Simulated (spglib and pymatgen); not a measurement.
```yaml
crystal:
  lattice:
    - [2.82906, 1.63336, 6.66204]
    - [-2.82906, 1.63336, 6.66204]
    - [0.00000, -3.26672, 6.66204]
  atoms:
    - { symbol: K, position: [0.90814, 0.90814, 0.90814] }
    - { symbol: K, position: [0.09186, 0.09186, 0.09186] }
    - { symbol: K, position: [0.50000, 0.50000, 0.50000] }
    - { symbol: Cu, position: [0.50000, 0.00000, 0.50000] }
    - { symbol: Cu, position: [0.50000, 0.50000, 0.00000] }
    - { symbol: Cu, position: [0.00000, 0.50000, 0.50000] }
    - { symbol: P, position: [0.25702, 0.25702, 0.25702] }
    - { symbol: P, position: [0.74298, 0.74298, 0.74298] }
```

**Question.** Reduce this cell to its standard setting and name the space group.

**Answer.** Trigonal, point group -3m, Pearson symbol hR8; the primitive cell holds 8 atoms. Sites, in one of the equivalent choices of origin:

Space group R-3m, hexagonal axes (No. 166); a = 5.658 Å, b = 5.658 Å, c = 19.986 Å, α = 90.00°, β = 90.00°, γ = 120.00°

| atom | site | symmetry | x | y | z |
|---|---|---|---|---|---|
| K | 6c | 3m | 0.0000 | 0.0000 | 0.0919 |
| K | 3b | -3m | 0.0000 | 0.0000 | 0.5000 |
| Cu | 9e | .2/m | 0.0000 | 0.5000 | 0.0000 |
| P | 6c | 3m | 0.0000 | 0.0000 | 0.2570 |

Structure: Materials Project mp-7439, relaxed with DFT. Analysis: spglib and pymatgen, 0.01 Å.
